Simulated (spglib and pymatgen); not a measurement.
**MnB4 in P2₁/c**

Space group P2₁/c (No. 14); a = 5.4217 Å, b = 5.3266 Å, c = 5.4550 Å, α = 90.00°, β = 114.82°, γ = 90.00°

```
atom  site  symmetry       x       y       z
----  ----  --------  ------  ------  ------
Mn      4e         1  0.2713  0.0006  0.2777
B       4e         1  0.1294  0.3186  0.3745
B       4e         1  0.6352  0.1871  0.3620
B       4e         1  0.3293  0.3701  0.1756
B       4e         1  0.8367  0.1293  0.1582
```

**Question.** Generate every atomic position in the conventional cell.

**Answer.** 20 atoms, in fractional coordinates:

| atom | x | y | z |
|---|---|---|---|
| Mn | 0.2713 | 0.0006 | 0.2777 |
| Mn | 0.2713 | 0.4994 | 0.7777 |
| Mn | 0.7287 | 0.5006 | 0.2223 |
| Mn | 0.7287 | 0.9994 | 0.7223 |
| B | 0.1294 | 0.1814 | 0.8745 |
| B | 0.1294 | 0.3186 | 0.3745 |
| B | 0.8706 | 0.6814 | 0.6255 |
| B | 0.8706 | 0.8186 | 0.1255 |
| B | 0.3648 | 0.6871 | 0.1380 |
| B | 0.3648 | 0.8129 | 0.6380 |
| B | 0.6352 | 0.1871 | 0.3620 |
| B | 0.6352 | 0.3129 | 0.8620 |
| B | 0.3293 | 0.1299 | 0.6756 |
| B | 0.3293 | 0.3701 | 0.1756 |
| B | 0.6707 | 0.6299 | 0.8244 |
| B | 0.6707 | 0.8701 | 0.3244 |
| B | 0.1633 | 0.6293 | 0.3418 |
| B | 0.1633 | 0.8707 | 0.8418 |
| B | 0.8367 | 0.1293 | 0.1582 |
| B | 0.8367 | 0.3707 | 0.6582 |

Structure: Materials Project mp-1106184, relaxed with DFT. By spglib and pymatgen, symprec 0.01 Å.
